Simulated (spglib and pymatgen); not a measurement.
Simulated powder pattern, Co Kα, λ = 1.79026 Å (kinematic, ideal powder, no thermal factors, no anomalous dispersion; the 14 strongest lines at most, above 1 %, up to 2θ = 90°):

```
2θ (°)  I/Imax (%)
------  ----------
28.12          100
48.81          8.9
51.02          7.9
57.28          9.4
58.14          7.7
66.86          3.0
79.25          2.5
```

Question: Pick the candidate that matches the pattern.
(A) HfN, Fm-3m (No. 225), a = b = c = 4.5117 Å, α = β = γ = 90.00°
(B) BN, P6₃/mmc (No. 194), a = b = 2.5016 Å, c = 7.3693 Å, α = β = 90.00°, γ = 120.00°
(C) YN, Fm-3m (No. 225), a = b = c = 4.8967 Å, α = β = γ = 90.00°
(D) VN, P-6m2 (No. 187), a = b = 2.7339 Å, c = 2.6414 Å, α = β = 90.00°, γ = 120.00°

Answer: B, BN, P6₃/mmc (No. 194), a = b = 2.5016 Å, c = 7.3693 Å, α = β = 90.00°, γ = 120.00°

Other candidates: VN, DFT-relaxed, Materials Project mp-1018027; HfN, DFT-relaxed, Materials Project mp-2828; YN, DFT-relaxed, Materials Project mp-2114.

The structure is the DFT-relaxed one (GGA, GGA+U or r2SCAN) of Materials Project entry mp-7991. (spglib and pymatgen; tolerance 0.01 Å.)
